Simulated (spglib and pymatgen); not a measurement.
```cif
data_As4Ho4O16
_chemical_formula_sum 'Ho4 As4 O16'
_space_group_name_H-M_alt 'I41/amd :1'
_space_group_IT_number 141
_space_group_name_Hall 'I 4bw 2bw -1bw'
_cell_length_a 7.02795
_cell_length_b 7.02795
_cell_length_c 6.28675
_cell_angle_alpha 90.000
_cell_angle_beta 90.000
_cell_angle_gamma 90.000
loop_
_atom_site_label
_atom_site_type_symbol
_atom_site_symmetry_multiplicity
_atom_site_Wyckoff_symbol
_atom_site_fract_x
_atom_site_fract_y
_atom_site_fract_z
_atom_site_occupancy
Ho1 Ho 4 b 0.00000 0.00000 0.50000 1
As1 As 4 a 0.00000 0.00000 0.00000 1
O1 O 16 h 0.18241 0.00000 0.17624 1
```

**Question.** How many optical modes are there at Γ, of which symmetry, and which show in IR and Raman spectra?

**Answer.** Point group 4/mmm, 12 atoms in the primitive cell, 36 modes. Γ = 2A1g + A2g + 4B1g + B2g + 5Eg + A1u + 4A2u + B1u + 2B2u + 5Eu. Acoustic: A2u + Eu. IR active: 3A2u + 4Eu. Raman active: 2A1g + 4B1g + B2g + 5Eg. Silent: A2g + A1u + B1u + 2B2u. (Labels as in phonopy's character tables, standard setting.)

**Question.** Which tensor components does the point group allow?

**Answer.** 
* **Point group**: 4/mmm
* **Centre of inversion**: yes
* **Chiral (Sohncke) group**: no
* **Spontaneous polarisation**: forbidden
* **Dielectric tensor**: 2 independent; non-zero ε11, ε22, ε33
* **Piezoelectric tensor**: all zero
* **Elastic tensor**: 6 independent; non-zero C11, C12, C13, C22, C23, C33, C44, C55, C66

(Cartesian frame: a along x, b in the xy plane; Voigt indices.)

Structure: Materials Project mp-12944, relaxed with DFT. Analysis: spglib and pymatgen, 0.01 Å.
